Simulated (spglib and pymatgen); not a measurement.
**KMnF₃ in Pnma**

Space group Pnma (No. 62); a = 5.8938 Å, b = 8.3366 Å, c = 5.9201 Å, α = β = γ = 90.00°

```json
[
 {"atom": "K", "site": "4c", "symmetry": ".m.", "x": "0.4905", "y": "0.2500", "z": "0.4979"},
 {"atom": "Mn", "site": "4b", "symmetry": "-1", "x": "0.0000", "y": "0.0000", "z": "0.5000"},
 {"atom": "F", "site": "8d", "symmetry": "1", "x": "0.2346", "y": "0.0226", "z": "0.2346"},
 {"atom": "F", "site": "4c", "symmetry": ".m.", "x": "0.0036", "y": "0.2500", "z": "0.5436"}
]
```

In the conventional cell, repeated periodically, the Mn atom at (0.0000, 0.0000, 0.5000) of the first cell is replaced by Sc; no atom relaxes.

Question: Give the symmetry of the changed crystal and its independent sites.

Answer: Triclinic, point group -1 (order 2, from 8), Pearson symbol aP20. Sites in one of the equivalent settings:

Space group P-1 (No. 2); a = 5.894 Å, b = 5.920 Å, c = 8.337 Å, α = β = γ = 90.00°

```csv
atom,site,symmetry,x,y,z
K,2i,1,0.9904,0.0021,0.2500
K,2i,1,0.4904,0.4979,0.2500
Sc,1c,-1,0.0000,0.5000,0.0000
Mn,1d,-1,0.5000,0.0000,0.0000
Mn,1f,-1,0.5000,0.0000,0.5000
Mn,1g,-1,0.0000,0.5000,0.5000
F,2i,1,0.7346,0.2654,0.4774
F,2i,1,0.2346,0.2346,0.4774
F,2i,1,0.2346,0.2346,0.0226
F,2i,1,0.7346,0.2654,0.0226
F,2i,1,0.4964,0.0436,0.7500
F,2i,1,0.0036,0.5436,0.2500
```

Structure: Materials Project mp-558046, relaxed with DFT. (spglib and pymatgen; tolerance 0.01 Å.)
